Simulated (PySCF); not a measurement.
Orbital gap (eV) of eight silicon and germanium compounds: PBE beside B3LYP, computed with PySCF for isolated molecules in the bases named; differences from unrounded values. The eight are the first of their class met in an unordered collection, after screening for sound electronic states; none was chosen by its value. Each molecule has one DFT geometry for both levels.

| molecule | basis | B3LYP | PBE | difference |
|---|---|---|---|---|
| (silylamino)silyloxymethane (CH₉NOSi₂), SMILES CO[SiH2]N[SiH3] | def2-TZVP | 7.49 | 5.74 | -1.75 |
| difluoromethyl(methyl)silane (C₂H₆F₂Si), SMILES C[SiH2]C(F)F | def2-TZVP | 8.49 | 6.59 | -1.89 |
| CH₈ClNSi₃, SMILES Cl[Si@]1([SiH2][SiH2]C1)N | def2-TZVP | 6.33 | 4.77 | -1.56 |
| Si(Br)(Me)(OH)2 (CH5BrO2Si), SMILES C[Si](Br)(O)O | def2-TZVP | 8.29 | 6.67 | -1.62 |
| C2H4F2Si2, SMILES C([Si@H](F)[SiH2]F)#C | def2-TZVP | 6.42 | 4.72 | -1.70 |
| methyl(methylsilylmethoxy)silane (C₃H₁₂OSi₂), SMILES C[SiH2]CO[SiH2]C | def2-TZVP | 7.99 | 6.11 | -1.88 |
| Ge(F)3(NCO) (CF3GeNO), SMILES [F][Ge]([F])([N]=C=O)[F] | def2-TZVP | 7.80 | 5.82 | -1.99 |
| C₂H₃ClO₂Si, SMILES Cl[SiH]1OC=CO1 | def2-TZVP | 6.30 | 4.59 | -1.71 |

PBE lies below B3LYP in 8 and above it in 0 of the eight; the mean signed difference is -1.76 and the largest -1.99 eV.
